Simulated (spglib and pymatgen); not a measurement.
## Sr3ErRhO6 structure problem

A powder of Sr3ErRhO6 is trigonal.

Simulated powder pattern, Cu Kα, λ = 1.54184 Å (kinematic, ideal powder, no thermal factors, no anomalous dispersion; the 18 strongest lines at most, above 1 %, up to 2θ = 90°):

```json
[
 {"2θ (°)": "17.98", "I/Imax (%)": "48"},
 {"2θ (°)": "26.08", "I/Imax (%)": "11"},
 {"2θ (°)": "29.70", "I/Imax (%)": "40"},
 {"2θ (°)": "31.41", "I/Imax (%)": "100"},
 {"2θ (°)": "33.18", "I/Imax (%)": "13"},
 {"2θ (°)": "37.99", "I/Imax (%)": "33"},
 {"2θ (°)": "38.82", "I/Imax (%)": "11"},
 {"2θ (°)": "42.33", "I/Imax (%)": "39"},
 {"2θ (°)": "43.77", "I/Imax (%)": "24"},
 {"2θ (°)": "48.85", "I/Imax (%)": "9.7"},
 {"2θ (°)": "49.16", "I/Imax (%)": "8.9"},
 {"2θ (°)": "50.09", "I/Imax (%)": "12"},
 {"2θ (°)": "55.92", "I/Imax (%)": "15"},
 {"2θ (°)": "57.05", "I/Imax (%)": "28"},
 {"2θ (°)": "58.45", "I/Imax (%)": "12"},
 {"2θ (°)": "63.50", "I/Imax (%)": "10"},
 {"2θ (°)": "65.55", "I/Imax (%)": "12"},
 {"2θ (°)": "86.82", "I/Imax (%)": "14"}
]
```

Index the lines and give the lattice centring and cell parameters.

Centring R, a = b = 9.866 Å, c = 11.385 Å, α = β = 90.00°, γ = 120.00°. Lines: 17.98° (1 1 -2 0), 26.08° (2 0 -2 2), 29.70° (1 1 -2 3), 31.41° (3 0 -3 0), 33.18° (1 0 -1 4), 37.99° (0 2 -2 4), 38.82° (1 3 -4 1), 42.33° (2 1 -3 4), 43.77° (2 2 -4 3), 48.85° (4 1 -5 0), 49.16° (2 3 -5 2), 50.09° (1 3 -4 4), 55.92° (3 3 -6 0), 57.05° (3 2 -5 4), 58.45° (3 0 -3 6)+(0 3 -3 6), 63.50° (0 5 -5 4), 65.55° (6 0 -6 0), 86.82° (3 5 -8 4)+(7 0 -7 4). The structure behind the pattern has space group R-3c, hexagonal axes (No. 167); the lines alone need not fix it.

Coordinates from mp-17149 of the Materials Project (computed, not measured). Analysis: spglib and pymatgen, 0.01 Å.
